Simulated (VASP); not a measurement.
# CrAuS2: cell size against the level of theory, part 3 of 8

How much does the cell of CrAuS2 depend on the functional? The start is a computed cell from the Materials Project.

VASP 6.6.1, plane waves and PAW; the level of theory is named at each step.

So far. Step 2 (Magnetic order: ferromagnetic): The run ends ferromagnetic with a largest moment of 3.10 μB, and the mesh shows a gap of 0.75 eV. Step 3 (Magnetic order: antiferromagnetic, q = (0, 0, 1/2)): The energy lies -0.8 meV an atom from the first pattern. The run ends antiferromagnetic with a largest moment of 3.10 μB, and the mesh shows a gap of 0.86 eV.

### 4. Magnetic order: antiferromagnetic, q = (1/2, 1/2, 1/2)

Level of this step: LDA, DFT+U (Cr d 4 eV), spin-polarised from an antiferromagnetic start; plane waves and PAW (Cr_pv, S, Au) (VASP).

Next, a pattern with opposite moments, which needs a doubled cell; q is given in the reciprocal vectors of the primitive cell.

File INCAR:

```
SYSTEM = CrAuS2
PREC = Accurate
ENCUT = 400
EDIFF = 1E-06
NELM = 100
ISMEAR = -1
SIGMA = 0.05
LREAL = .FALSE.
ALGO = Normal
GGA = CA
NBANDS = 47
ISPIN = 2
MAGMOM = 3 -3 0 0 0 0 0 0
LDAU = .TRUE.
LDAUTYPE = 2
LDAUL = 2 -1 -1
LDAUU = 4 0 0
LDAUJ = 0 0 0
LDAUPRINT = 1
LASPH = .TRUE.
LMAXMIX = 4
LORBIT = 11
LWAVE = .FALSE.
LCHARG = .FALSE.
KPAR = 8
ISIF = 2
```

File POSCAR:

```
CrAuS2
1.0
   -7.0824834400      0.0000000000      0.0000000000
   -1.7706208600     -3.0668052906      0.0000000000
   -1.7706208600      1.0222684302      7.1080330971
Cr S Au
2 4 2
Direct
    0.5000000000      0.5000000000      0.5000000000
    0.0000000000      0.5000000000      0.5000000000
    0.6076815400      0.8923184600      0.6769553800
    0.1076815400      0.8923184600      0.6769553800
    0.8923184600      0.1076815400      0.3230446200
    0.3923184600      0.1076815400      0.3230446200
    0.0000000000      0.0000000000      0.0000000000
    0.5000000000      0.0000000000      0.0000000000
```

File KPOINTS:

```
Automatic mesh
0
Gamma
7 7 3
0 0 0
```

The projector-augmented-wave data sets are Cr_pv, S and Au (PBE family, release 64).

Command:

```
> mpirun -np 8 vasp_std
```

Output:

```text
[... set-up lines as in an earlier step ...]
 entering main loop
       N       E                     dE             d eps       ncg     rms          rms(c)
DAV:   1     0.543207117936E+03    0.54321E+03   -0.30762E+04  9192   0.118E+03
DAV:   2    -0.520755433944E+01   -0.54841E+03   -0.52056E+03  8848   0.329E+02
DAV:   3    -0.485680176131E+02   -0.43360E+02   -0.42364E+02 10322   0.946E+01
DAV:   4    -0.497234399952E+02   -0.11554E+01   -0.11525E+01  9542   0.162E+01
DAV:   5    -0.497557704833E+02   -0.32330E-01   -0.32325E-01 11846   0.265E+00    0.252E+01
DAV:   6    -0.490034378014E+02    0.75233E+00   -0.63355E+01  9724   0.500E+01    0.230E+01
DAV:   7    -0.468309333434E+02    0.21725E+01   -0.16866E+01  9847   0.451E+01    0.113E+01
DAV:   8    -0.469274338826E+02   -0.96501E-01   -0.15436E+00  9325   0.632E+00    0.563E+00
DAV:   9    -0.468950511212E+02    0.32383E-01   -0.21208E-01 10775   0.504E+00    0.161E+00
DAV:  10    -0.468978008919E+02   -0.27498E-02   -0.51614E-02  9653   0.160E+00    0.355E-01
DAV:  11    -0.468982985364E+02   -0.49764E-03   -0.31319E-03 10868   0.406E-01    0.220E-01
DAV:  12    -0.468984442784E+02   -0.14574E-03   -0.66278E-04 10198   0.227E-01    0.133E-01
DAV:  13    -0.468984502916E+02   -0.60132E-05   -0.12491E-04 10772   0.864E-02    0.740E-02
DAV:  14    -0.468984651271E+02   -0.14835E-04   -0.26550E-05 10246   0.397E-02    0.265E-02
DAV:  15    -0.468984678969E+02   -0.27698E-05   -0.10182E-05  9854   0.206E-02    0.102E-02
DAV:  16    -0.468984681194E+02   -0.22253E-06   -0.72194E-07  6723   0.857E-03
   1 F= -.46898468E+02 E0= -.46898467E+02  d E =-.205684E-05  mag=     0.0000
```

Run time: 64 s. Hardware: 8 MPI ranks of AMD EPYC 7R43, shared host; peak memory 3.1 GiB; 6.8 min of CPU time.

From OUTCAR (step 4):

```text
  LATTYP: Found a simple monoclinic cell.
 ALAT       =     6.1336105810
 B/A-ratio  =     0.5773502692
 C/A-ratio  =     1.2058530775
 COS(beta)  =    -0.2764294752

 Subroutine GETGRP returns: Found  4 space group operations
 (whereof  4 operations were pure point group operations)

The static configuration has the point symmetry C_2h.

 Found     44 irreducible k-points:

   k-points           NKPTS =     44   k-points in BZ     NKDIM =     44   number of bands    NBANDS=     47

   dimension x,y,z NGX =    48 NGY =   24 NGZ =   48
   dimension x,y,z NGXF=    96 NGYF=   48 NGZF=   96

   ENCUT  =  400.0 eV  29.40 Ry    5.42 a.u.  11.55  5.77 12.06*2*pi/ulx,y,z

   NELECT =      70.0000    total number of electrons

atom =   1  type =  1  l = 2

 onsite density matrix

spin component  1

  0.7592  0.0036 -0.0028  0.2284 -0.0033
  0.0036  0.5658 -0.0022 -0.0040  0.2326
 -0.0028 -0.0022  0.9068  0.0038  0.0016
  0.2284 -0.0040  0.0038  0.5704  0.0036
 -0.0033  0.2326  0.0016  0.0036  0.7554

spin component  2

  0.0938 -0.0024 -0.0017 -0.0811  0.0008
 -0.0024  0.1612  0.0001  0.0024 -0.0839
 -0.0017  0.0001  0.0241 -0.0002  0.0010
 -0.0811  0.0024 -0.0002  0.1585 -0.0024
  0.0008 -0.0839  0.0010 -0.0024  0.0947

 occupancies and eigenvectors

  o =  0.0239  v =  0.0000  0.0000  0.0000  0.0000  0.0000  0.0830 -0.0297  0.9936  0.0514 -0.0479      0.0000  0.0000  0.0000  0.0000  0.0000  0.0000  0.0000  0.0000  0.0000  0.0000
  o =  0.0372  v =  0.0000  0.0000  0.0000  0.0000  0.0000 -0.4134 -0.4870 -0.0000 -0.2812 -0.7161      0.0000  0.0000  0.0000  0.0000  0.0000  0.0000  0.0000  0.0000  0.0000  0.0000
  o =  0.0395  v =  0.0000  0.0000  0.0000  0.0000  0.0000 -0.7123  0.2787  0.1127 -0.4828  0.4113      0.0000  0.0000  0.0000  0.0000  0.0000  0.0000  0.0000  0.0000  0.0000  0.0000
  o =  0.2111  v =  0.0000  0.0000  0.0000  0.0000  0.0000 -0.4855 -0.4140  0.0046  0.7172  0.2803      0.0000  0.0000  0.0000  0.0000  0.0000  0.0000  0.0000  0.0000  0.0000  0.0000
  o =  0.2206  v =  0.0000  0.0000  0.0000  0.0000  0.0000  0.2812 -0.7161  0.0000 -0.4134  0.4870      0.0000  0.0000  0.0000  0.0000  0.0000  0.0000  0.0000  0.0000  0.0000  0.0000
  o =  0.4053  v = -0.2794  0.7182  0.0000  0.4146 -0.4840  0.0000  0.0000  0.0000  0.0000  0.0000      0.0000  0.0000  0.0000  0.0000  0.0000  0.0000  0.0000  0.0000  0.0000  0.0000
  o =  0.4218  v =  0.4805  0.4160  0.0111 -0.7204 -0.2774  0.0000  0.0000  0.0000  0.0000  0.0000      0.0000  0.0000  0.0000  0.0000  0.0000  0.0000  0.0000  0.0000  0.0000  0.0000
  o =  0.9069  v = -0.0265  0.0169 -0.9990 -0.0292  0.0153  0.0000  0.0000  0.0000  0.0000  0.0000      0.0000  0.0000  0.0000  0.0000  0.0000  0.0000  0.0000  0.0000  0.0000  0.0000
  o =  0.9117  v =  0.4146  0.4840  0.0000  0.2794  0.7182  0.0000  0.0000  0.0000  0.0000  0.0000      0.0000  0.0000  0.0000  0.0000  0.0000  0.0000  0.0000  0.0000  0.0000  0.0000
  o =  0.9121  v =  0.7200 -0.2769 -0.0441  0.4797 -0.4157  0.0000  0.0000  0.0000  0.0000  0.0000      0.0000  0.0000  0.0000  0.0000  0.0000  0.0000  0.0000  0.0000  0.0000  0.0000

atom =   2  type =  1  l = 2

 onsite density matrix

spin component  1

spin component  2

 occupancies and eigenvectors

  o =  0.0239  v =  0.0830 -0.0297  0.9936  0.0514 -0.0479  0.0000  0.0000  0.0000  0.0000  0.0000      0.0000  0.0000  0.0000  0.0000  0.0000  0.0000  0.0000  0.0000  0.0000  0.0000
  o =  0.0372  v = -0.4134 -0.4870 -0.0000 -0.2812 -0.7161  0.0000  0.0000  0.0000  0.0000  0.0000      0.0000  0.0000  0.0000  0.0000  0.0000  0.0000  0.0000  0.0000  0.0000  0.0000
  o =  0.0395  v = -0.7123  0.2787  0.1127 -0.4828  0.4113  0.0000  0.0000  0.0000  0.0000  0.0000      0.0000  0.0000  0.0000  0.0000  0.0000  0.0000  0.0000  0.0000  0.0000  0.0000
  o =  0.2111  v = -0.4855 -0.4140  0.0046  0.7172  0.2803  0.0000  0.0000  0.0000  0.0000  0.0000      0.0000  0.0000  0.0000  0.0000  0.0000  0.0000  0.0000  0.0000  0.0000  0.0000
  o =  0.2206  v =  0.2812 -0.7161  0.0000 -0.4134  0.4870  0.0000  0.0000  0.0000  0.0000  0.0000      0.0000  0.0000  0.0000  0.0000  0.0000  0.0000  0.0000  0.0000  0.0000  0.0000
  o =  0.4053  v =  0.0000  0.0000  0.0000  0.0000  0.0000 -0.2794  0.7182  0.0000  0.4146 -0.4840      0.0000  0.0000  0.0000  0.0000  0.0000  0.0000  0.0000  0.0000  0.0000  0.0000
  o =  0.4218  v =  0.0000  0.0000  0.0000  0.0000  0.0000  0.4805  0.4160  0.0111 -0.7204 -0.2774      0.0000  0.0000  0.0000  0.0000  0.0000  0.0000  0.0000  0.0000  0.0000  0.0000
  o =  0.9069  v =  0.0000  0.0000  0.0000  0.0000  0.0000 -0.0265  0.0169 -0.9990 -0.0292  0.0153      0.0000  0.0000  0.0000  0.0000  0.0000  0.0000  0.0000  0.0000  0.0000  0.0000
  o =  0.9117  v =  0.0000  0.0000  0.0000  0.0000  0.0000  0.4146  0.4840  0.0000  0.2794  0.7182      0.0000  0.0000  0.0000  0.0000  0.0000  0.0000  0.0000  0.0000  0.0000  0.0000
  o =  0.9121  v =  0.0000  0.0000  0.0000  0.0000  0.0000  0.7200 -0.2769 -0.0441  0.4797 -0.4157      0.0000  0.0000  0.0000  0.0000  0.0000  0.0000  0.0000  0.0000  0.0000  0.0000

 E-fermi :   5.5975

 spin component 1
 k-point     1 :       0.0000    0.0000    0.0000
  band No.  band energies     occupation
    ...
     31       3.3301      1.00000
     32       3.7713      1.00000
     33       4.2728      1.00000
     34       4.4978      1.00000
     35       4.5019      1.00000
     36       6.6369      0.00000
     37       6.8512      0.00000
     38       7.0929      0.00000
     39       7.8468      0.00000
     40       7.8609      0.00000
    ...

 k-point     2 :       0.1429   -0.0000   -0.0000
  band No.  band energies     occupation
    ...
     31       3.3830      1.00000
     32       3.7714      1.00000
     33       4.1053      1.00000
     34       4.3342      1.00000
     35       4.4419      1.00000
     36       6.3972      0.00000
     37       6.8359      0.00000
     38       7.1777      0.00000
     39       7.7921      0.00000
     40       8.2414      0.00000
    ...

 k-point     3 :       0.2857    0.0000   -0.0000
  band No.  band energies     occupation
    ...
     31       3.5162      1.00000
     32       3.7385      1.00000
     33       3.7858      1.00000
     34       4.0528      1.00000
     35       4.2983      1.00000
     36       6.1682      0.00001
     37       6.8368      0.00000
     38       7.3866      0.00000
     39       7.8061      0.00000
     40       8.2746      0.00000
    ...

 k-point     4 :       0.4286   -0.0000    0.0000
  band No.  band energies     occupation
    ...
     31       3.5114      1.00000
     32       3.5777      1.00000
     33       3.8274      1.00000
     34       3.9332      1.00000
     35       4.1584      1.00000
     36       6.1404      0.00002
     37       6.7418      0.00000
     38       7.5979      0.00000
     39       7.7798      0.00000
     40       8.3906      0.00000
    ...

  Total       -2.9067719     -2.6855009     -4.1772746      0.1916263     -0.1111463      0.1925147
  in kB      -30.1647911    -27.8685695    -43.3493302      1.9885862     -1.1534119      1.9978054
  external PRESSURE =     -33.7942303 kB  Pullay stress =       0.0000000 kB

  energy-cutoff  :      400.00
  volume of cell :      154.39
      direct lattice vectors                 reciprocal lattice vectors
    -7.082483440  0.000000000  0.000000000    -0.141193412  0.081518054 -0.046895298
    -1.770620860 -3.066805291  0.000000000     0.000000000 -0.326072217  0.046895298
    -1.770620860  1.022268430  7.108033097     0.000000000  0.000000000  0.140685895

 POSITION                                       TOTAL-FORCE (eV/Angst)
 -----------------------------------------------------------------------------------
     -5.31186     -1.02227      3.55402        -0.000000      0.000000      0.000000
     -1.77062     -1.02227      3.55402        -0.000000      0.000000      0.000000
     -7.08248     -2.04454      4.81182         0.020434     -0.011798      0.273458
     -3.54124     -2.04454      4.81182         0.020434     -0.011798      0.273458
     -7.08248     -0.00000      2.29621        -0.020434      0.011798     -0.273458
     -3.54124     -0.00000      2.29621        -0.020434      0.011798     -0.273458
      0.00000      0.00000      0.00000        -0.000000      0.000000      0.000000
     -3.54124      0.00000      0.00000        -0.000000     -0.000000      0.000000
 -----------------------------------------------------------------------------------
    total drift:                               -0.000000      0.000000      0.000000

  FREE ENERGIE OF THE ION-ELECTRON SYSTEM (eV)
  ---------------------------------------------------
  free  energy   TOTEN  =       -46.8984681194 eV

  energy  without entropy=      -46.8984660626  energy(sigma->0) =      -46.89846709

 total charge
# of ion       s       p       d       tot
------------------------------------------
    1        0.278   6.308   4.063  10.648
    2        0.278   6.308   4.063  10.648
    3        1.309   2.395   0.000   3.704
    4        1.309   2.395   0.000   3.704
    5        1.309   2.395   0.000   3.704
    6        1.309   2.395   0.000   3.704
    7        0.626   0.276   8.756   9.658
    8        0.626   0.276   8.756   9.658
--------------------------------------------------
tot          7.044  22.746  25.638  55.428

 magnetization (x)
# of ion       s       p       d       tot
------------------------------------------
    1        0.015   0.024   3.017   3.055
    2       -0.015  -0.024  -3.017  -3.055
    3       -0.002  -0.030   0.000  -0.032
    4        0.002   0.030   0.000   0.032
    5        0.002   0.030   0.000   0.032
    6       -0.002  -0.030   0.000  -0.032
    7       -0.003  -0.001   0.012   0.008
    8        0.003   0.001  -0.012  -0.008
--------------------------------------------------
tot          0.000   0.000   0.000   0.000

[... 6 further parts left out ...]
```

This step gave:

| Item | Value |
| --- | --- |
| SCF cycles | 16 |
| irreducible k-points | 44 |
| symmetry operations | 4 |
| free energy (TOTEN) | -46.90 eV |
| Fermi energy | 5.598 eV |
| pressure | -3.379 GPa |
| valence top at k | 0, 0, 0.3333 |
| conduction bottom at k | 0.4286, 0, 0 |
| least direct gap at k | 0, 0.1429, 0.3333 |
| gap on the k-mesh | 1.082 eV |
| least direct gap on the k-mesh | 1.477 eV |

Spin moment in the PAW sphere by atom:

```tsv
atom	spin moment in the PAW sphere (μB)
Cr1	3.06
Cr2	-3.06
S3	-0.03
S4	0.03
S5	0.03
S6	-0.03
Au7	0.01
Au8	-0.01
```

Force by atom:

```tsv
atom	x (eV/Å)	y (eV/Å)	z (eV/Å)	size
Cr1	0.000	0.000	0.000	0.000
Cr2	0.000	0.000	0.000	0.000
S3	0.020	-0.012	0.273	0.274
S4	0.020	-0.012	0.273	0.274
S5	-0.020	0.012	-0.273	0.274
S6	-0.020	0.012	-0.273	0.274
Au7	0.000	0.000	0.000	0.000
Au8	0.000	0.000	0.000	0.000
```

The energy lies +7.8 meV an atom from the first pattern. The run ends antiferromagnetic with a largest moment of 3.06 μB, and the mesh shows a gap of 1.08 eV.

(Part 3 of 8 ends here.)

[Lines on the potential files, build, host, timing and source positions are cut from VASP's logs without a mark.]

[Logs are printed without paths, hosts, clocks, repeated set-up lines and the standing remarks that a program may print on its own settings, such as how far it seeks lower states.]

[Hosts, paths, dates, database ids (printed as entryN), source tags and the programs' standing remarks are cut or masked in the printed files.]

[A measured line is paired with the nearest computed mode of its activity, which favours agreement.]

[In band tables of VASP the shares of atoms and orbitals are scaled to a sum of 1 inside the atoms' spheres.]
